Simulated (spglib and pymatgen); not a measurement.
**MgSe₂: a form to analyse**

Space group Pa-3 (No. 205); a = 6.460 Å, b = 6.460 Å, c = 6.460 Å, α = 90.00°, β = 90.00°, γ = 90.00°

```json
[
 {"atom": "Mg", "site": "4a", "symmetry": ".-3.", "x": "0.0000", "y": "0.0000", "z": "0.0000"},
 {"atom": "Se", "site": "8c", "symmetry": ".3.", "x": "0.3938", "y": "0.3938", "z": "0.3938"}
]
```

**Question.** Compute the powder pattern for Cu Kα radiation (λ = 1.54184 Å).

**Answer.** Simulated powder pattern, Cu Kα, λ = 1.54184 Å (kinematic, ideal powder, no thermal factors, no anomalous dispersion; the 30 strongest lines at most, above 1 %, up to 2θ = 90°):

| 2θ (°) | d (Å) | I/Imax (%) | hkl |
|---|---|---|---|
| 23.86 | 3.730 | 37 | (111) |
| 27.62 | 3.230 | 29 | (200) |
| 30.95 | 2.889 | 100 | (210) |
| 33.99 | 2.637 | 96 | (211) |
| 39.45 | 2.284 | 6.6 | (220) |
| 41.96 | 2.153 | 4.7 | (221) |
| 46.63 | 1.948 | 30 | (311) |
| 48.84 | 1.865 | 1.5 | (222) |
| 50.97 | 1.792 | 52 | (302) |
| 53.04 | 1.727 | 64 | (321)+(312) |
| 57.02 | 1.615 | 13 | (400) |
| 58.95 | 1.567 | 7.0 | (322)+(410) |
| 60.84 | 1.523 | 3.8 | (411) |
| 66.31 | 1.410 | 17 | (421)+(412) |
| 68.08 | 1.377 | 7.5 | (332) |
| 73.27 | 1.292 | 3.8 | (430) |
| 74.96 | 1.267 | 5.0 | (413)+(431) |
| 76.65 | 1.243 | 23 | (511)+(333) |
| 79.98 | 1.200 | 23 | (423)+(502) |
| 81.63 | 1.179 | 12 | (512)+(521) |
| 84.92 | 1.142 | 14 | (440) |
| 86.56 | 1.125 | 1.9 | (441)+(522) |
| 89.82 | 1.092 | 1.7 | (531)+(513) |

Coordinates from mp-1103590 of the Materials Project (computed, not measured). By spglib and pymatgen, symprec 0.01 Å.
